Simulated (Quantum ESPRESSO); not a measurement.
**TiHg: energy against a fixed spin moment**

Wanted: E(M) for TiHg from a parallel start.

Program: Quantum ESPRESSO 7.5. Level of theory: PBE; plane waves with GBRV 1.5 PBE potentials, no spin-orbit coupling. Results are calculated unless marked as measured.

## Step 1: Starting point

The structure is tetragonal, space group P4/mmm (No. 123). The conventional cell has a = 3.009 Å, b = 3.009 Å, c = 4.041 Å, α = 90.00°, β = 90.00°, γ = 90.00°. Nearest to Ti lie 8 Hg at 2.93 Å and 4 Ti at 3.01 Å. Nearest to Hg lie 8 Ti at 2.93 Å and 4 Hg at 3.01 Å. Farther neighbours are not listed.

The cell comes from the Crystallography Open Database.

## Step 2: The free run

Contents of pw.in:

```
&CONTROL
  calculation = 'scf'
  prefix = 'pwscf'
  outdir = './tmp'
  pseudo_dir = './pseudo'
  disk_io = 'nowf'
/
&SYSTEM
  ibrav = 0
  celldm(1) = 8
  nat = 2
  ntyp = 2
  ecutwfc = 40
  ecutrho = 280
  nbnd = 19
  occupations = 'smearing'
  smearing = 'fd'
  degauss = 0.00734986
  nspin = 2
  starting_magnetization(1) = 0.0833
  starting_magnetization(2) = 0
/
&ELECTRONS
  conv_thr = 4d-09
  electron_maxstep = 150
  mixing_beta = 0.3
/
ATOMIC_SPECIES
Ti     47.8670 ti_pbe_v1.4.uspp.F.UPF
Hg    200.5920 hg_pbe_v1.uspp.F.UPF
CELL_PARAMETERS alat
   0.7107732386249    0.0000000000000    0.0000000000000
   0.0000000000000    0.7107732386249    0.0000000000000
   0.0000000000000    0.0000000000000    0.9545479087016
ATOMIC_POSITIONS crystal
Ti      0.5000000000    0.5000000000    0.5000000000
Hg      0.0000000000    0.0000000000    0.0000000000
K_POINTS automatic
10 10 10 0 0 0
```

Started as:

```sh
OMP_NUM_THREADS=1 mpirun -n 2 pw.x -nk 2 -in pw.in > pw.out
```

What it wrote:

```text
Program PWSCF v.7.5 starts

     Message from routine setup:
     using ibrav=0 with symmetry is DISCOURAGED, use correct ibrav instead

     K-points division:     npool     =       2
     Subspace diagonalization in iterative solution of the eigenvalue problem:

     G-vector sticks info
     --------------------
     sticks:   dense  smooth     PW     G-vecs:    dense   smooth      PW
     Sum         725     421    137                19533     8491    1561

     Using Slab Decomposition

     bravais-lattice index     =            0
     lattice parameter (alat)  =       8.0000  a.u.
     unit-cell volume          =     246.9050 (a.u.)^3
     number of atoms/cell      =            2
     number of atomic types    =            2
     number of electrons       =        24.00
     number of Kohn-Sham states=           19
     kinetic-energy cutoff     =      40.0000  Ry
     charge density cutoff     =     280.0000  Ry
     scf convergence threshold =      4.0E-09
     mixing beta               =       0.3000
     number of iterations used =            8  plain     mixing
     Exchange-correlation= SLA  PW   PBE  PBE
                           (   1   4   3   4   0   0   0)

     celldm(1)=   8.000000  celldm(2)=   0.000000  celldm(3)=   0.000000
     celldm(4)=   0.000000  celldm(5)=   0.000000  celldm(6)=   0.000000

     crystal axes: (cart. coord. in units of alat)
               a(1) = (   0.710773   0.000000   0.000000 )
               a(2) = (   0.000000   0.710773   0.000000 )
               a(3) = (   0.000000   0.000000   0.954548 )

     reciprocal axes: (cart. coord. in units 2 pi/alat)
               b(1) = (  1.406918  0.000000  0.000000 )
               b(2) = (  0.000000  1.406918  0.000000 )
               b(3) = (  0.000000  0.000000  1.047616 )

     PseudoPot. # 1 for Ti read from file:
     ti_pbe_v1.4.uspp.F.UPF
     Pseudo is Ultrasoft + core correction, Zval = 12.0
     Generated by new atomic code, or converted to UPF format
     Using radial grid of  851 points,  6 beta functions with:
                l(1) =   0
                l(2) =   0
                l(3) =   1
                l(4) =   1
                l(5) =   2
                l(6) =   2
     Q(r) pseudized with  6 coefficients,  rinner =    1.000   1.000   1.000
                                                       1.000   1.000

     PseudoPot. # 2 for Hg read from file:
     hg_pbe_v1.uspp.F.UPF
     Pseudo is Ultrasoft + core correction, Zval = 12.0
     Generated by new atomic code, or converted to UPF format
     Using radial grid of  985 points,  6 beta functions with:
                l(1) =   0
                l(2) =   0
                l(3) =   1
                l(4) =   1
                l(5) =   2
                l(6) =   2
     Q(r) pseudized with  8 coefficients,  rinner =    2.000   2.000   2.000
                                                       2.000   2.000

     atomic species   valence    mass     pseudopotential
     Ti               12.00    47.86700     Ti( 1.00)
     Hg               12.00   200.59200     Hg( 1.00)

     Starting magnetic structure
     atomic species   magnetization
     Ti              0.083
     Hg              0.000

     16 Sym. Ops., with inversion, found

   Cartesian axes

     site n.     atom                  positions (alat units)
         1        Ti     tau(   1) = (   0.3553866   0.3553866   0.4772740  )
         2        Hg     tau(   2) = (   0.0000000   0.0000000   0.0000000  )

     number of k points=   126  Fermi-Dirac smearing, width (Ry)=  0.0073

     Number of k-points >= 100: set verbosity='high' to print them.

     Dense  grid:    19533 G-vectors     FFT dimensions: (  32,  32,  45)

     Smooth grid:     8491 G-vectors     FFT dimensions: (  24,  24,  32)

     Check: negative core charge=   -0.000003
     Generating pointlists ...
     new r_m :   0.2859 (alat units)  2.2872 (a.u.) for type    1
     new r_m :   0.2859 (alat units)  2.2872 (a.u.) for type    2

     Initial potential from superposition of free atoms

     starting charge      22.9999, renormalised to      24.0000

     negative rho (up, down):  9.532E-04 8.057E-04
     Starting wfcs are   19 randomized atomic wfcs

     Self-consistent Calculation

     iteration #  1     ecut=    40.00 Ry     beta= 0.30
     Davidson diagonalization with overlap
     ethr =  1.00E-02,  avg # of iterations =  4.0

     negative rho (up, down):  5.646E-04 6.571E-04

     total energy              =    -225.87831350 Ry
     estimated scf accuracy    <       3.43935369 Ry

     total magnetization       =     0.69 Bohr mag/cell
     absolute magnetization    =     0.73 Bohr mag/cell

     iteration #  2     ecut=    40.00 Ry     beta= 0.30
     Davidson diagonalization with overlap
     ethr =  1.00E-02,  avg # of iterations =  2.0

     negative rho (up, down):  6.410E-04 7.529E-04

     total energy              =    -226.93113912 Ry
     estimated scf accuracy    <       1.26916058 Ry

     total magnetization       =     0.38 Bohr mag/cell
     absolute magnetization    =     0.40 Bohr mag/cell

     iteration #  3     ecut=    40.00 Ry     beta= 0.30
     Davidson diagonalization with overlap
     ethr =  5.29E-03,  avg # of iterations =  1.0

     negative rho (up, down):  5.741E-04 8.042E-04

     total energy              =    -227.00643020 Ry
     estimated scf accuracy    <       0.09193324 Ry

     total magnetization       =     0.55 Bohr mag/cell
     absolute magnetization    =     0.56 Bohr mag/cell

     [... further iterations left out ...]

     iteration # 14     ecut=    40.00 Ry     beta= 0.30
     Davidson diagonalization with overlap
     ethr =  3.48E-09,  avg # of iterations =  3.2

     negative rho (up, down):  3.275E-04 7.869E-04

     total energy              =    -227.03457026 Ry
     estimated scf accuracy    <       0.00000039 Ry

     total magnetization       =     0.65 Bohr mag/cell
     absolute magnetization    =     0.66 Bohr mag/cell

     iteration # 15     ecut=    40.00 Ry     beta= 0.30
     Davidson diagonalization with overlap
     ethr =  1.64E-09,  avg # of iterations =  3.1

     negative rho (up, down):  3.223E-04 7.909E-04

     total energy              =    -227.03457706 Ry
     estimated scf accuracy    <       0.00000019 Ry

     total magnetization       =     0.67 Bohr mag/cell
     absolute magnetization    =     0.68 Bohr mag/cell

     iteration # 16     ecut=    40.00 Ry     beta= 0.30
     Davidson diagonalization with overlap
     ethr =  7.82E-10,  avg # of iterations =  2.8

     negative rho (up, down):  3.192E-04 7.939E-04

     total energy              =    -227.03457772 Ry
     estimated scf accuracy    <       0.00000002 Ry

     total magnetization       =     0.68 Bohr mag/cell
     absolute magnetization    =     0.69 Bohr mag/cell

     iteration # 17     ecut=    40.00 Ry     beta= 0.30
     Davidson diagonalization with overlap
     ethr =  6.74E-11,  avg # of iterations =  4.1

     negative rho (up, down):  3.193E-04 7.938E-04

     Magnetic moment per site  (integrated on atomic sphere of radius R)
     atom   1 (R=0.286)  charge= 10.4976  magn=  0.5467
     atom   2 (R=0.286)  charge= 10.4295  magn=  0.0152

     End of self-consistent calculation

     Number of k-points >= 100: set verbosity='high' to print the bands.

     the Fermi energy is    14.4625 ev

!    total energy              =    -227.03457969 Ry
     estimated scf accuracy    <          2.0E-09 Ry
     smearing contrib. (-TS)   =      -0.00534663 Ry
     internal energy E=F+TS    =    -227.02923307 Ry

     The total energy is F=E-TS. E is the sum of the following terms:
     one-electron contribution =     -40.76265339 Ry
     hartree contribution      =      37.96475810 Ry
     xc contribution           =     -57.17889301 Ry
     ewald contribution        =    -167.05244477 Ry

     total magnetization       =     0.69 Bohr mag/cell
     absolute magnetization    =     0.70 Bohr mag/cell

     convergence has been achieved in  17 iterations

=------------------------------------------------------------------------------=
   JOB DONE.
=------------------------------------------------------------------------------=
```

The job ended after 23 s (2 MPI ranks of AMD EPYC 9R45, shared host; peak memory 0.27 GiB; 47 s of CPU time).

Spin moment in the atom's sphere by atom:

```tsv
atom	spin moment in the atom's sphere (μB)
Ti1	0.547
Hg2	0.015
```

Read from the output:

* smearing term TS: 0.07274 eV
* magnetization: 0.689 μB
* absolute magnetization: 0.697 μB
* final state: ferromagnetic

## Step 3: Moment fixed at 0 μB

The two spin channels are filled to separate Fermi energies, so that the total moment meets the target. Half of the up one less the down one is the slope dE/dM.

Edit pw.in of step 2 so:

```diff
@@ -19,4 +19,5 @@
   nspin = 2
-  starting_magnetization(1) = 0.0833
+  starting_magnetization(1) = 0.0042
   starting_magnetization(2) = 0
+  tot_magnetization = 0
 /
```

What it wrote:

```text
     [... lines left out ...]
Program PWSCF v.7.5 starts
     [... lines left out ...]
     number of atoms/cell      =            2
     [... lines left out ...]
     number of electrons       =        24.00 (up:  12.00, down:  12.00)
     number of Kohn-Sham states=           19
     kinetic-energy cutoff     =      40.0000  Ry
     charge density cutoff     =     280.0000  Ry
     scf convergence threshold =      4.0E-09
     [... lines left out ...]
     16 Sym. Ops., with inversion, found
     [... lines left out ...]
     number of k points=   126  Fermi-Dirac smearing, width (Ry)=  0.0073
     [... lines left out ...]
     iteration # 11     ecut=    40.00 Ry     beta= 0.30
     [... lines left out ...]
     Magnetic moment per site  (integrated on atomic sphere of radius R)
     atom   1 (R=0.286)  charge= 10.4979  magn=  0.0000
     atom   2 (R=0.286)  charge= 10.4280  magn= -0.0000
     [... lines left out ...]
     the spin up/dw Fermi energies are    14.3950   14.3951 ev
!    total energy              =    -227.03415327 Ry
     estimated scf accuracy    <          5.9E-10 Ry
     smearing contrib. (-TS)   =      -0.00647578 Ry
     [... lines left out ...]
     total magnetization       =    -0.00 Bohr mag/cell
     absolute magnetization    =     0.00 Bohr mag/cell
     convergence has been achieved in  11 iterations
```

Wall time 16 s (2 MPI ranks); peak memory 0.27 GiB; 31 s of CPU time.

Read from the output:

| Property | Result |
| --- | --- |
| magnetization | 0 μB |
| absolute magnetization | 0 μB |
| half the difference of the two Fermi energies | -0.1 meV |
| largest moment | 0 μB |

## Step 4: Moment fixed at 0.129 μB

Edit pw.in of step 3 so:

```diff
@@ -19,5 +19,5 @@
   nspin = 2
-  starting_magnetization(1) = 0.0042
+  starting_magnetization(1) = 0.0108
   starting_magnetization(2) = 0
-  tot_magnetization = 0
+  tot_magnetization = 0.129
 /
```

What it wrote:

```text
     [... lines left out ...]
Program PWSCF v.7.5 starts
     [... lines left out ...]
     number of atoms/cell      =            2
     [... lines left out ...]
     number of electrons       =        24.00 (up:  12.06, down:  11.94)
     number of Kohn-Sham states=           19
     kinetic-energy cutoff     =      40.0000  Ry
     charge density cutoff     =     280.0000  Ry
     scf convergence threshold =      4.0E-09
     [... lines left out ...]
     16 Sym. Ops., with inversion, found
     [... lines left out ...]
     number of k points=   126  Fermi-Dirac smearing, width (Ry)=  0.0073
     [... lines left out ...]
     iteration # 13     ecut=    40.00 Ry     beta= 0.30
     [... lines left out ...]
     Magnetic moment per site  (integrated on atomic sphere of radius R)
     atom   1 (R=0.286)  charge= 10.4978  magn=  0.1025
     atom   2 (R=0.286)  charge= 10.4281  magn=  0.0025
     [... lines left out ...]
     the spin up/dw Fermi energies are    14.3902   14.4049 ev
!    total energy              =    -227.03418909 Ry
     estimated scf accuracy    <          8.7E-10 Ry
     smearing contrib. (-TS)   =      -0.00641660 Ry
     [... lines left out ...]
     total magnetization       =     0.13 Bohr mag/cell
     absolute magnetization    =     0.13 Bohr mag/cell
     convergence has been achieved in  13 iterations
```

Wall time 18 s (2 MPI ranks); peak memory 0.27 GiB; 36 s of CPU time.

Spin moment in the atom's sphere by atom:

```tsv
atom	spin moment in the atom's sphere (μB)
Ti1	0.102
Hg2	0.003
```

Numbers from this step:

- magnetization: 0.129 μB
- absolute magnetization: 0.131 μB
- half the difference of the two Fermi energies: -7.4 meV

## Step 5: Moment fixed at 0.258 μB

Edit pw.in of step 4 so:

```diff
@@ -19,5 +19,5 @@
   nspin = 2
-  starting_magnetization(1) = 0.0108
+  starting_magnetization(1) = 0.0215
   starting_magnetization(2) = 0
-  tot_magnetization = 0.129
+  tot_magnetization = 0.258
 /
```

What it wrote:

```text
     [... lines left out ...]
Program PWSCF v.7.5 starts
     [... lines left out ...]
     number of atoms/cell      =            2
     [... lines left out ...]
     number of electrons       =        24.00 (up:  12.13, down:  11.87)
     number of Kohn-Sham states=           19
     kinetic-energy cutoff     =      40.0000  Ry
     charge density cutoff     =     280.0000  Ry
     scf convergence threshold =      4.0E-09
     [... lines left out ...]
     16 Sym. Ops., with inversion, found
     [... lines left out ...]
     number of k points=   126  Fermi-Dirac smearing, width (Ry)=  0.0073
     [... lines left out ...]
     iteration # 13     ecut=    40.00 Ry     beta= 0.30
     [... lines left out ...]
     Magnetic moment per site  (integrated on atomic sphere of radius R)
     atom   1 (R=0.286)  charge= 10.4977  magn=  0.2049
     atom   2 (R=0.286)  charge= 10.4283  magn=  0.0051
     [... lines left out ...]
     the spin up/dw Fermi energies are    14.3925   14.4178 ev
!    total energy              =    -227.03428687 Ry
     estimated scf accuracy    <          2.0E-09 Ry
     smearing contrib. (-TS)   =      -0.00624047 Ry
     [... lines left out ...]
     total magnetization       =     0.26 Bohr mag/cell
     absolute magnetization    =     0.26 Bohr mag/cell
     convergence has been achieved in  13 iterations
```

Run time: 18 s. Hardware: 2 MPI ranks; peak memory 0.27 GiB; 35 s of CPU time.

This step gave:

| Property | Result |
| --- | --- |
| magnetization | 0.258 μB |
| absolute magnetization | 0.261 μB |
| half the difference of the two Fermi energies | -12.7 meV |
| largest moment | 0.2049 μB |

## Step 6: The curve

The runs not shown differ in the target, the start and the number of states alone. The point at 0.69 μB is the free run, entered with slope zero.

Energy over the lowest against total spin moment:

```tsv
total spin moment (μB a cell)	energy over the lowest (meV a cell)
0.000	5.80
0.129	5.31
0.258	3.98
0.387	2.26
0.516	0.795
0.644	0.0580
0.689	0
0.773	0.218
0.902	1.78
1.031	6.26
1.160	16.3
1.289	35.1
```

Table of dE/dM by total spin moment:

```tsv
total spin moment (μB a cell)	dE/dM (meV/μB)
0.000	-0.0527
0.129	-7.40
0.258	-12.7
0.387	-13.2
0.516	-8.89
0.644	-2.54
0.689	0
0.773	5.50
0.902	20.6
1.031	52.3
1.160	108
1.289	185
```

Largest site moment against total spin moment:

```tsv
total spin moment (μB a cell)	largest site moment (μB)
0.000	3.8e-5
0.129	0.103
0.258	0.205
0.387	0.307
0.516	0.409
0.644	0.511
0.689	0.547
0.773	0.614
0.902	0.716
1.031	0.815
1.160	0.910
1.289	1.00
```

## Step 7: Summary of results

| Item | Value |
| --- | --- |
| moment of the free run | 0.69 μB a cell |
| energy at zero total moment | 5.80 meV a cell over the lowest |
| ΔE/ΔM² from the lowest point to 0.90 and to 0.52 μB | 39 and 27 meV/μB² |

**Reading.** At zero total moment the site moments vanish, so the 5.8 meV a cell is the energy of forming them. The points show one minimum alone. The cell holds one seeded atom, so opposed orders, which may lie lower, cannot form in it. Energies are free energies at an electronic temperature of 1160 K, which lowers moments and differences where the moments are itinerant.

[Logs and program files are shortened in this print: banners, set-up blocks, solver, clock and traceback lines can be left out without a mark of their own.]

[Logs are printed without paths, hosts, clocks, repeated set-up lines and the standing remarks that a program may print on its own settings, such as how far it seeks lower states.]

[Hosts, paths, dates, database ids (printed as entryN), source tags and the programs' standing remarks are cut or masked in the printed files.]

[Where a cell is said to come from a database of computed structures, the database is the Materials Project.]
